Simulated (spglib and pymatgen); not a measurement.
Space group C2/m (No. 12); a = 5.3496 Å, b = 9.2425 Å, c = 6.6318 Å, α = 90.00°, β = 105.60°, γ = 90.00°

```json
[
 {"atom": "Li", "site": "2d", "symmetry": "2/m", "x": "0.0000", "y": "0.5000", "z": "0.5000"},
 {"atom": "Ag", "site": "4g", "symmetry": "2", "x": "0.0000", "y": "0.3304", "z": "0.0000"},
 {"atom": "Ag", "site": "2a", "symmetry": "2/m", "x": "0.0000", "y": "0.0000", "z": "0.0000"},
 {"atom": "Ir", "site": "4h", "symmetry": "2", "x": "0.5000", "y": "0.3332", "z": "0.5000"},
 {"atom": "O", "site": "4i", "symmetry": "m", "x": "0.0912", "y": "0.0000", "z": "0.3351"},
 {"atom": "O", "site": "8j", "symmetry": "1", "x": "0.1226", "y": "0.3232", "z": "0.3360"}
]
```

Task: Expand the sites to the full conventional cell.

Result: 24 atoms, in fractional coordinates:

```tsv
atom	x	y	z
Li	0.0000	0.5000	0.5000
Li	0.5000	0.0000	0.5000
Ag	0.0000	0.3304	0.0000
Ag	0.0000	0.6696	0.0000
Ag	0.5000	0.1696	0.0000
Ag	0.5000	0.8304	0.0000
Ag	0.0000	0.0000	0.0000
Ag	0.5000	0.5000	0.0000
Ir	0.0000	0.1668	0.5000
Ir	0.0000	0.8332	0.5000
Ir	0.5000	0.3332	0.5000
Ir	0.5000	0.6668	0.5000
O	0.0912	0.0000	0.3351
O	0.4088	0.5000	0.6649
O	0.5912	0.5000	0.3351
O	0.9088	0.0000	0.6649
O	0.1226	0.3232	0.3360
O	0.1226	0.6768	0.3360
O	0.3774	0.1768	0.6640
O	0.3774	0.8232	0.6640
O	0.6226	0.1768	0.3360
O	0.6226	0.8232	0.3360
O	0.8774	0.3232	0.6640
O	0.8774	0.6768	0.6640
```

Coordinates from mp-1222467 of the Materials Project (computed, not measured). (spglib and pymatgen; tolerance 0.01 Å.)
